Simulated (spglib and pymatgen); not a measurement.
The cell below is in an arbitrary setting: basis, origin, orientation and order of atoms are not standard.

```
CELL_PARAMETERS angstrom
      1.75862    11.05515    -3.77852
     -3.56146     2.49563     0.55684
      2.55302    -0.97291     3.42896
ATOMIC_POSITIONS crystal
  Bi 0.84889 0.54248 0.58185
  Te 0.38221 0.18693 0.93740
  Te 0.05483 0.73852 0.38581
  Te 0.68828 0.31622 0.80811
  Tm 0.23362 0.95266 0.17167
```

### Question
What is the symmetry of this crystal? Give space group, standard cell and sites.

### Answer
Trigonal, point group 3m, Pearson symbol hR5; the primitive cell holds 5 atoms. Sites, in one of the equivalent choices of origin:

Space group R3m, hexagonal axes (No. 160); a = b = 4.384 Å, c = 32.025 Å, α = β = 90.00°, γ = 120.00°

```csv
atom,site,symmetry,x,y,z
Tm,3a,3m,0.0000,0.0000,0.6026
Bi,3a,3m,0.0000,0.0000,0.3976
Te,3a,3m,0.0000,0.0000,0.9956
Te,3a,3m,0.0000,0.0000,0.7844
Te,3a,3m,0.0000,0.0000,0.2198
```

The structure is the DFT-relaxed one (GGA, GGA+U or r2SCAN) of Materials Project entry mp-1216578. By spglib and pymatgen, symprec 0.01 Å.
